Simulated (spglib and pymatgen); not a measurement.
Space group P-3m1 (No. 164); a = 5.6768 Å, b = 5.6768 Å, c = 7.0228 Å, α = 90.00°, β = 90.00°, γ = 120.00°

| atom | site | symmetry | x | y | z |
|---|---|---|---|---|---|
| K | 1a | -3m. | 0.0000 | 0.0000 | 0.0000 |
| Fe | 1b | -3m. | 0.0000 | 0.0000 | 0.5000 |
| Mo | 2d | 3m. | 0.3333 | 0.6667 | 0.2516 |
| O | 2d | 3m. | 0.3333 | 0.6667 | 0.0066 |
| O | 6i | .m. | 0.1619 | 0.3238 | 0.3314 |

In the conventional cell, repeated periodically, the Fe atom at (0.0000, 0.0000, 0.5000) of the first cell is removed; no atom relaxes.

Task: Give the symmetry of the changed crystal and its independent sites.

Result: Trigonal, point group -3m (order 12, from 12), Pearson symbol hP11. Geometry alone; nothing is said of energy. Sites in one of the equivalent settings:

Space group P-3m1 (No. 164); a = b = 5.6768 Å, c = 7.0228 Å, α = β = 90.00°, γ = 120.00°

| atom | site | symmetry | x | y | z |
|---|---|---|---|---|---|
| K | 1a | -3m. | 0.0000 | 0.0000 | 0.0000 |
| Mo | 2d | 3m. | 0.3333 | 0.6667 | 0.2516 |
| O | 2d | 3m. | 0.3333 | 0.6667 | 0.0066 |
| O | 6i | .m. | 0.1619 | 0.3238 | 0.3314 |

The structure is the DFT-relaxed one (GGA, GGA+U or r2SCAN) of Materials Project entry mp-19362. By spglib and pymatgen, symprec 0.01 Å.
